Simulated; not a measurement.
**CuSn2 (built on the sites of a database entry of Zr2Cu): a soft mode frozen in**

Aim: this structure of CuSn2 (built on the sites of a database entry of Zr2Cu) is to be tested for unstable modes, and one is followed downhill.

Main program and level: unnamed code; DFT PBEsol, scalar-relativistic, plane waves, PAW.

The structure was built from a prototype and need not be the compound's stable phase.

## Step 1: Starting point

Symmetry: I4/mmm, No. 139, tetragonal system. The conventional cell has a = 3.143 Å, b = 3.143 Å, c = 12.683 Å, α = 90.00°, β = 90.00°, γ = 90.00°. Nearest to Sn lie 4 Cu at 2.84 Å and 4 Sn at 3.14 Å. Nearest to Cu lie 8 Sn at 2.84 Å and 4 Cu at 3.14 Å. Farther neighbours are not listed.

## Step 2: The dispersion

The cell comes from relaxations at this level that are not shown. Stability and thermal properties need the whole zone. Linear response on a 2×2×2 q mesh gives force constants as far as a supercell of that size would.

File input.yaml:

```yaml
crystal:
  lattice:
    - [-1.5714583675, 1.5714583675, 6.341300319]
    - [1.5714583675, -1.5714583675, 6.341300319]
    - [1.5714583675, 1.5714583675, -6.341300319]
  atoms:
    - { symbol: Sn, position: [0.3611679159, 0.3611679159, 0.0] }
    - { symbol: Sn, position: [0.6388320841, 0.6388320841, 0.0] }
    - { symbol: Cu, position: [0.0, 0.0, 0.0] }
kpoints:
  mp_grid: { grid: [16, 16, 16] }
hamiltonian:
  xc: pbesol
scf:
  occupations: { method: methfessel_paxton, width: 0.15 }
output:
  eigenvalues: true
phonons:
  method: dfpt
  qmesh: [2, 2, 2]
  temperatures: { t_max: 1000, t_step: 50 }
  qpath:
    path:
      - [[0.0, 0.0, 0.0], [0.0, 0.0, 0.5], [0.25, 0.25, 0.25], [0.0, 0.5, 0.0], [0.0, 0.0, 0.0], [0.5, 0.5, -0.5], [0.26535285, 0.73464715, -0.26535285]]
      - [[-0.26535285, 0.26535285, 0.26535285], [0.0, 0.0, 0.0]]
      - [[0.0, 0.0, 0.5], [-0.03070571, 0.03070571, 0.5]]
      - [[0.5, 0.5, -0.03070571], [0.5, 0.5, -0.5]]
    npoints: 10
```

Launch:

```bash
> dft run input.yaml --threads 8 --pin off --max-ram 14336MiB --backend cpu --events-out ev --progress --plain --runs-dir out
```

Numbers of over 12 decimals in the logs are rounded to 6 here.

The program printed:

```text
Engine: dft, aarch64-unknown-linux-gnu
Pseudopotentials: kind: paw
Pseudopotential: Sn, paw, valence charge 14, recommended cutoff 420 eV (normal), Sn.paw
Pseudopotential: Cu, paw, valence charge 19, recommended cutoff 420 eV (normal), Cu.paw
Functional definition: PBEsol
  exchange = pbesol_x
  correlation = pbesol_c
Crystal: 3 atoms, lattice volume = 62.639 Å³
Basis set: ecut = 420 eV, 1241 PW (Γ), exchange–correlation on 90×90×90 points (8 copies of the dense FFT grid, shifted against one another)
Bands: 29, of which v1, the nominal top of the filled ones, is band 24 counted from 1 (23 counted from 0)
Symmetry: 16 space group operations
k-points: 349 of 4096
Non-local potential: Sn, projectors of the file, l = 0: 2, l = 1: 2, l = 2: 2, l = 3: 2
Non-local potential: Cu, projectors of the file, l = 0: 3, l = 1: 2, l = 2: 3, l = 3: 1
PAW form: soft (Blöchl's): semilocal exchange-correlation on the pseudo side does not see the compensation charge
PAW frozen core: Sn, regenerated for the run's functional, and the local potential with it (the file was generated under x = pbe(κ = 0.804, μ = 0.219515), c = pbe(β = 0.066725))
PAW frozen core: Cu, regenerated for the run's functional, and the local potential with it (the file was generated under x = pbe(κ = 0.804, μ = 0.219515), c = pbe(β = 0.066725))
PAW one-centre angular grid: Sn, 590 points (default); XC on 64 Gauss nodes
PAW one-centre angular grid: Cu, 590 points (default); XC on 64 Gauss nodes
Initial density: superposition of atomic densities (neutral atoms: chi_scale 0, normalization atom), corrected by the library's trained network
Initial wavefunctions: pseudopotential atomic-orbital guess
Functional: x = pbesol(κ = 0.804, μ = 0.123457), c = pbesol(β = 0.046)
SCF iter   1: F=—  HF=-18488.099699 eV  |F-HF|=—  |Δ(HF+E_count)|=         —  Δρ=1.10e-2  dr2=5.34e-2  ethr=1.77e-3  ⟨swp⟩=6.0  Hψ=42067  notcnv=0
preconditioner: auto → Kerker (q_TF=auto, 2.601 Å⁻¹)  [metal: Δε(μ)=0.001 eV  Ē_g=16.965 eV  σ=0.150 eV  W_gap=0.01  n_scr=20 (ndim 8)  ℏωp=29.3 eV  f_vac=0.000  D(μ)=1.18/eV (n_scr^D=2)]
SCF iter   2: F=—  HF=-18488.090906 eV  |F-HF|=—  |Δ(HF+E_count)|=   8.79e-3  S|Δr|=    0.00e0  Δρ=1.50e-3  dr2=2.21e-3  ethr=1.14e-4  ⟨swp⟩=2.0  Hψ=15524  notcnv=0
SCF iter   3: F=—  HF=-18488.090266 eV  |F-HF|=—  |Δ(HF+E_count)|=   6.40e-4  S|Δr|=    0.00e0  Δρ=1.34e-3  dr2=1.77e-3  ethr=4.69e-6  ⟨swp⟩=2.6  Hψ=16502  notcnv=0
SCF iter   4: F=—  HF=-18488.089944 eV  |F-HF|=—  |Δ(HF+E_count)|=   3.22e-4  S|Δr|=    0.00e0  Δρ=2.21e-4  dr2=1.63e-4  ethr=3.77e-6  ⟨swp⟩=1.3  Hψ=9974  notcnv=0
SCF iter   5: F=—  HF=-18488.089942 eV  |F-HF|=—  |Δ(HF+E_count)|=   2.10e-6  S|Δr|=    0.00e0  Δρ=8.53e-5  dr2=2.58e-5  ethr=3.47e-7  ⟨swp⟩=2.0  Hψ=11661  notcnv=0
SCF iter   6: F=—  HF=-18488.089931 eV  |F-HF|=—  |Δ(HF+E_count)|=   1.05e-5  S|Δr|=    0.00e0  Δρ=2.98e-5  dr2=1.97e-6  ethr=5.48e-8  ⟨swp⟩=2.0  Hψ=11205  notcnv=0
SCF iter   7: F=—  HF=-18488.089926 eV  |F-HF|=—  |Δ(HF+E_count)|=   5.63e-6  S|Δr|=    0.00e0  Δρ=9.90e-6  dr2=4.69e-8  ethr=4.20e-9  ⟨swp⟩=2.0  Hψ=12386  notcnv=0
SCF iter   8: F=—  HF=-18488.089926 eV  |F-HF|=—  |Δ(HF+E_count)|=   5.55e-9  S|Δr|=    0.00e0  Δρ=2.32e-6  dr2=3.67e-9  ethr=9.98e-11  ⟨swp⟩=2.3  Hψ=15967  notcnv=0
SCF iter   9: F=—  HF=-18488.089926 eV  |F-HF|=—  |Δ(HF+E_count)|=  3.60e-10  S|Δr|=    0.00e0  Δρ=3.74e-7  dr2=1.65e-10  ethr=7.82e-12  ⟨swp⟩=2.3  Hψ=13447  notcnv=0
SCF iter  10: F=—  HF=-18488.089926 eV  |F-HF|=—  |Δ(HF+E_count)|=  3.64e-11  S|Δr|=    0.00e0  Δρ=1.15e-7  dr2=1.10e-11  ethr=1.00e-12  ⟨swp⟩=2.4  Hψ=16284  notcnv=0
SCF iter  11: F=-18488.089926 eV  HF=-18488.089926 eV  |F-HF|=0.00e0  |Δ(HF+E_count)|=  3.64e-12  S|Δr|=    0.00e0  Δρ=4.27e-8  dr2=1.10e-12  ethr=1.00e-12  ⟨swp⟩=8.8  Hψ=50171  notcnv=0
SCF 1 converged in 11 iterations: F = -18488.089926 eV  dr2 = 1.10e-12
  greatest PAW one-centre occupation: 1.000 electrons in one spin orbital (limit 2), on the Cu atom at site 2 (counted from 0), in its partial waves of l = 0
phonons: the bands overlap, so this run is a metal and interpolates without the dipole-dipole term. If the crystal is really an insulator or semiconductor, its LO-TO splitting is missing
NSCF: frozen V_eff on 349 k-points
WARN: eigensolver did not converge (k=1): 1 band(s) unlocked after 20 sweeps at ethr=1.69e-12 eV (storage-precision floor; scheduled 1.00e-12 eV) (lowest unlocked band 28, counted from 0; max residual 1.84e-5 eV among the unlocked bands, 1.84e-5 eV over every band; other slots of this pass that fall short are told together in one closing line; warning suppressed until the next SCF loop or pass starts)
WARN: eigensolver did not converge in 8 slots of this pass, the one above among them; of largest residual over every band (k=2): 1 band(s) unlocked (lowest unlocked band 28, counted from 0; max residual 3.27e-4 eV among the unlocked bands, 3.27e-4 eV over every band); of lowest unlocked band (k=1): band 28
NSCF: frozen V_eff on 621 k-points
DFPT response loops at q = (0, 0, 0) (fractional): preconditioner auto → Kerker (q_TF=auto, 2.601 Å⁻¹) (partly filled bands, converged f_vac=0.000); β = 1.00, the filter's whole step (`scf.mixing.beta` (0.50) is not read by the response loops under this deck's `scf.mixing.preconditioner`; to damp them name `kerker` or `kerker_dos`, under which they read `scf.mixing.beta`, and type it under 1.00, their step now; both keys bind the ground state too); Broyden in place of MSR1
NSCF: frozen V_eff on 2196 k-points
DFPT response loops at q = (0, 0, -0.5) (fractional): mixed as the last ones told, above
NSCF: frozen V_eff on 2196 k-points
DFPT response loops at q = (0, -0.5, 0) (fractional): mixed as the last ones told, above
NSCF: frozen V_eff on 1242 k-points
DFPT response loops at q = (-0.5, -0.5, -0.5) (fractional): mixed as the last ones told, above
SCF converged after 11 iterations
Stability not checked: this state was not tested for a lower state beside it, because cold or Methfessel-Paxton smearing, or corrected tetrahedra, fill the levels in a way that the test cannot read (fill_not_monotonic; see scf.lower_state_search)
Free energy (F): -18488.089926 eV
Harris-Foulkes:  -18488.089926 eV  (|F-HF|=0.00e0)
Internal energy: -18488.090279 eV  (E = F + TS)
E sigma→0 (E₀):  -18488.090014 eV
Entropy (-TS):   0.000353 eV (0.118 meV/atom)
Fermi energy:    12.673911 eV
--- Per-component energies (eV) ---
  E_band       = -554.468079
  E_kinetic    = 675.152305
  E_local      = -7107.204612  (includes V_loc(G=0)·N_el)
  E_nonlocal   = 333.848008
  E_hartree    = 3508.170938
  E_xc         = -848.294992
  E_vxc        = -310.051666  (∫ρ·V_xc dr)
  E_paw        = -9758.355218  (= ΣΔE_a)
  E_vpaw       = -1162.554219  (= ΣTr[D̂ρ^β])
  E_aug_tail   = 0.000247  (compensation charges beyond the density's cutoff)
  E_ewald      = -5292.182837
  E_core_change = 0.775882  (= ΣΔE_core)
  E_smearing   = 0.000353  (= −TS)
  E_closure    = -0.000000  (closes the sum)
  Σ components = -18488.089926   (vs F -18488.089926, Δ=0.00e0)
--- Band table (eV; the first three rows and the last of 349) ---
  k-point 0: bands = [... 20 lower, 9.5382, 9.7162, 15.9413, 17.2192, 17.2192, 17.8669, 17.8669, 19.4967, ... 1 higher]
  k-point 1: bands = [... 20 lower, 9.5470, 9.6902, 15.8148, 16.5018, 16.5793, 17.0331, 17.4037, 19.7525, ... 1 higher]
  k-point 2: bands = [... 20 lower, 9.5718, 9.6150, 15.0889, 15.2961, 15.3442, 15.6631, 17.2165, 20.0888, ... 1 higher]
  k-point 348: bands = [... 20 lower, 9.7162, 10.5171, 11.5891, 16.3654, 16.3654, 19.6194, 19.6194, 20.4922, ... 1 higher]
--- Phonons (Γ-DFPT): 4 representative perturbations + reference (Σ response iterations 14) ---
  ASR residual: 4.176e-5 → 0.000e0 eV/Å²; symmetrization residual: 5.573e-6 eV/Å²
  ASR residual per site (eV/Å²): 4.18e-5 4.18e-5 3.32e-5
  Γ frequencies (cm⁻¹): 0.00 0.00 0.00 37.73 37.73 93.34 93.34 111.73 134.51
--- Phonons (arbitrary-q DFPT): 4 irreducible q on the 2×2×2 mesh ---
  q = [0.0000, 0.0000, 0.0000] (star 1, of the zone-centre solve; hermiticity 3.13e-6, symmetrization 1.23e-12): -0.00 0.00 0.00 37.73 37.73 93.34 93.34 111.73 134.51
  q = [0.0000, 0.0000, -0.5000] (star 2, 4 solved perturbations in 3438 linear systems a pass and spin channel, the states on 1098 of 4096 k-point pairs; hermiticity 3.93e-6, symmetrization 3.33e-12): -10.16 18.41 53.33 56.06 113.25 116.95 127.55 141.83 146.00
  q = [0.0000, -0.5000, 0.0000] (star 4, 6 solved perturbations on 1098 of 4096 k-point pairs; hermiticity 4.09e-6, symmetrization 5.05e-13): -32.00 33.07 40.79 62.50 83.35 90.84 117.38 135.21 150.16
  q = [-0.5000, -0.5000, -0.5000] (star 1, 4 solved perturbations in 1940 linear systems a pass and spin channel, the states on 621 of 4096 k-point pairs; hermiticity 6.85e-6, symmetrization 4.98e-12): 17.32 17.32 41.93 41.93 60.85 88.58 88.58 99.56 138.87
  sum rule: each row above includes the acoustic sum rule's correction from the zone centre's row sums; it moved no ω² by more than (0.38 cm⁻¹)²
  mesh force constants: q→R imaginary residual 1.34e-17; ASR residual 4.176e-5 → 0.000e0 eV/Å²; symmetrization residual 3.553e-15 eV/Å²
  interpolated dispersion: 94 rows × 9 modes
  density of states and harmonic sums: on the 20×20×28 q-mesh, interpolated from the force constants of a 2×2×2 supercell (no non-analytic term)
  largest difference from the sums on the solved wave vectors: F 7.89e-2 eV, S 1.22e-4 and C_V 4.35e-5 eV/K
  zero-point energy: 0.044906 eV/cell   skipped modes (ω ≤ 0): 1638, of them read as no rigid motion or as one in doubt: 1635 (6.204e-1 modes/cell left out, lowest -46.92 cm⁻¹)   left out of the sums: 6.90e-2 of the cell's modes: C_V's classical limit lies that fraction below 3 k_B per atom; for a crystal, a wire or a layer, F and S can be off by more, and a phonons.interpolated_qmesh denser along its periods is the remedy for the sampling
```

Run time: 9.6 min. Hardware: 8 threads of Arm Neoverse V2, shared host; peak memory 5.3 GiB; 74 min of CPU time.

This step gave:

```yaml
volume_per_atom: 20.88 Å³
gap_on_the_k_mesh: 0 eV
sum_rule_residual_before_enforcement: 4.18e-5 eV/Å²
lowest_frequency_on_the_path: -46.84 cm⁻¹
point_group: 4/mmm
highest_frequency_on_the_path_or_at_a_solved_wavevector: 150.2 cm⁻¹
highest_optical_mode_at_the_zone_centre_no_lo_to_term: 134.5 cm⁻¹
lowest_optical_zone_centre_mode: 37.73 cm⁻¹
lowest_mode_on_the_q_mesh_acoustic_modes_at_gamma_apart: -32 cm⁻¹
```

Frequencies (cm⁻¹) solved at each irreducible wavevector; negative means imaginary. Frequencies by wavevector, by row:

```
q in reciprocal lattice units  star  mode 1  mode 2  mode 3  mode 4  mode 5  mode 6  mode 7  mode 8  mode 9
                        0 0 0     1       0       0       0    37.7    37.7    93.3    93.3   111.7   134.5
                     0 0 -0.5     2   -10.2    18.4    53.3    56.1   113.2     117   127.5   141.8     146
                     0 -0.5 0     4     -32    33.1    40.8    62.5    83.3    90.8   117.4   135.2   150.2
               -0.5 -0.5 -0.5     1    17.3    17.3    41.9    41.9    60.9    88.6    88.6    99.6   138.9
```

Interpolated from a 2×2×2 q mesh, rough between the solved points. Phonon branches along the path, in cm⁻¹:

```
     point  branch 1  branch 2  branch 3  branch 4  branch 5  branch 6  branch 7  branch 8  branch 9
         Γ         0         0         0        38        38        93        93       112       134
   halfway        31        37        44        70        96       101       113       118       132
         X       -10        18        53        56       113       117       128       142       146
   halfway        -7        16        53        56       113       118       126       143       146
         P        10        10        53        56       113       122       122       144       144
   halfway       -45        55        64        77        91        96       121       141       141
         N       -32        33        41        62        83        91       117       135       150
   halfway        27        34        40        50        80        91        96       121       137
         Γ         0         0         0        38        38        93        93       112       134
   halfway        12        12        40        40        40        91        91       107       137
         M        17        17        42        42        61        89        89       100       139
   halfway        23        40        42        44        90        94        98       111       136
         S       -32        32        41        59        89        91       115       135       150
jump to S0       -32        32        41        59        89        91       115       135       150
   halfway        28        38        39        46        80        91        98       123       138
         Γ         0         0         0        38        38        93        93       112       134
 jump to X       -10        18        53        56       113       117       128       142       146
   halfway       -11        19        53        56       113       117       128       142       146
         R       -13        20        54        58       112       116       128       141       146
jump to G′       -13        20        54        58       112       116       128       141       146
   halfway        37        43        46        82        87        91       114       116       133
         M        17        17        42        42        61        89        89       100       139
```

The phonon branches as a text plot (rows in cm⁻¹; labels by their first letter):

```
    146 |         *************              *****     **
    138 |**      ***  ******** ************** *** ********    ***
    130 |  *********  ***     *              *   *     *******
    121 |     ** ** **      *  ***          *     ***      *
    113 |****** *  ***** *** **   ***      *******   *****  **
    105 |   *  *  *   ***      *     ** ***             * *  ****
     97 |***  ** *      *       * ***  *   ***    *  **  ***  **
     89 | *  *  *        *********** *****************     ***  *
     80 |  * * * *       ** ** **        *      ***       *** **
     72 |   * *        ***       *       *         *     *   ***
     64 |   **    *   *   ****          *      *    *   *     * *
     56 |  **   ********** *  *  *     *     ** ** *   *****  **
     48 |  * ***        *      ** *   *   ***     * *       **  *
     39 |**  **        *    ***************************   *******
     31 |   * ***           ******   *       *******     *    **
     23 | ***         *         **      * ***      *** **  *    *
     15 | **     * **             **  ****       *
      7 |         *  *             ***      *        *
     -2 |**         *                                **
    -10 |      *  **                                   *  *
    -18 |                     *              *          **
    -26 |       **    *      *                  *
    -34 |              *    *                 **
    -43 |               ****
         Γ         X P      N       Γ  M     S|S     ΓR|G       M
```

Symmetry leaves 4 wavevectors to solve. The lowest mode among them, the acoustic zeros apart, lies at q = (0, -0.5, 0) and is imaginary, 32.0i cm⁻¹, so the energy falls along it. Between them the interpolated path dips to 47i cm⁻¹.

## Step 3: The mode frozen in, largest atomic shift 0 Å

The mode followed lies at q = (0, 0, -0.5) with frequency 10.2i cm⁻¹, one of the unstable modes though not the softest. At small amplitude the distorted cell has space group no. 63 by a symmetry search on the positions. The undistorted cell that holds it gives the zero of energy on the same k mesh.

System of this step: CuSn2 (built on the sites of a database entry of Zr2Cu). It takes space group I4/mmm (No. 139, tetragonal). The conventional cell has a = 3.143 Å, b = 3.143 Å, c = 12.683 Å, α = 90.00°, β = 90.00°, γ = 90.00°. Nearest to Sn lie 4 Cu at 2.84 Å and 4 Sn at 3.14 Å. Cu has 8 Sn at 2.84 Å and 4 Cu at 3.14 Å nearest. Farther neighbours are not listed.

File input.yaml:

```yaml
crystal:
  lattice:
    - [3.1429167351, 3.1429167351, 0.0]
    - [-3.1429167351, 3.1429167351, 0.0]
    - [-1.5714583675, 1.5714583675, 6.341300319]
  atoms:
    - { symbol: Sn, position: [0.0, 0.6388320841, 0.7223358317] }
    - { symbol: Sn, position: [0.5, 0.1388320841, 0.7223358317] }
    - { symbol: Sn, position: [0.0, 0.3611679159, 0.2776641683] }
    - { symbol: Sn, position: [0.5, 0.8611679159, 0.2776641683] }
    - { symbol: Cu, position: [0.0, 0.0, 0.0] }
    - { symbol: Cu, position: [0.5, 0.5, 0.0] }
kpoints:
  mp_grid: { grid: [8, 8, 8] }
hamiltonian:
  xc: pbesol
scf:
  occupations: { method: methfessel_paxton, width: 0.15 }
output:
  forces: true
  stress: true
  eigenvalues: true
```

The program printed:

```text
[...]
Crystal: 6 atoms, lattice volume = 125.278 Å³
Basis set: ecut = 420 eV, 2481 PW (Γ), exchange–correlation on 60×60×90 points (8 copies of the dense FFT grid, shifted against one another)
Bands: 57, of which v1, the nominal top of the filled ones, is band 47 counted from 1 (46 counted from 0)
Symmetry: 16 space group operations
[...]
k-points: 105 of 512
[...]
k-point 0: bands = [... 43 lower, 10.2480, 10.4691, 11.6166, 13.1944, 13.2180, 14.6747, 14.8838, 15.8463, ... 6 higher]
  k-point 1: bands = [... 43 lower, 10.0806, 10.4610, 11.8599, 12.9260, 13.2589, 14.2369, 15.2251, 15.5142, ... 6 higher]
  k-point 2: bands = [... 43 lower, 9.9993, 10.4527, 12.3802, 12.3809, 13.3119, 13.8668, 14.0177, 16.3310, ... 6 higher]
  k-point 104: bands = [... 43 lower, 10.0437, 10.0954, 10.0954, 11.0030, 11.0030, 15.1157, 15.1157, 15.6800, ... 6 higher]
[key lines of the parts left out:]
SCF converged after 8 iterations
Free energy (F): -36976.173884 eV
Fermi energy:    12.638771 eV
P = ⅓ Tr σ = -0.0339 GPa (-0.339 kbar)
```

Wall time 4.6 s (8 threads); peak memory 0.95 GiB.

This step gave:

```
pressure                         : -0.03395 GPa
energy from the undistorted cell : 0 meV/atom
```

The run ends at a pressure of -0.03 GPa, with forces up to 0.0080 eV/Å.

(Part 1 of 3 ends here.)

[Logs are printed without paths, hosts, clocks, repeated set-up lines and the standing remarks that a program may print on its own settings, such as how far it seeks lower states.]

[Hosts, paths, dates, database ids (printed as entryN), source tags and the programs' standing remarks are cut or masked in the printed files.]
